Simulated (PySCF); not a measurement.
Gas-phase reaction: SnCl2 + H2 → SnH2Cl2

Energies from PySCF, thermal terms from the rigid-rotor harmonic-oscillator model, ideal gas at 1 bar. † marks an energy on the PBE0/def2-TZVP geometry and frequencies. MP2 freezes the core. All species are closed-shell singlets. B3LYP is the form with VWN-RPA correlation. Sn: scalar-relativistic def2 core potential, no spin-orbit coupling. SnH2Cl2: computed as isolated molecules; such fragments, hydroxides, amides, oligomers or adducts are transient or little studied in the gas. MP2 isn't extrapolated to the basis-set limit.

PBE/def2-TZVP† gives ΔH°(298 K) = 49 kJ.

**Question.** What do MP2/def2-SVP†, PBE0/def2-SVP†, B3LYP/def2-TZVP† give?

**Answer.** MP2/def2-SVP†: 6 kJ; PBE0/def2-SVP†: 22 kJ; B3LYP/def2-TZVP†: 55 kJ. For scale, ΔH°(298 K) is 49 kJ at this level, 24 kJ at ωB97M-V/def2-TZVP†, and runs from 6 to 147 kJ over the 18 levels computed.
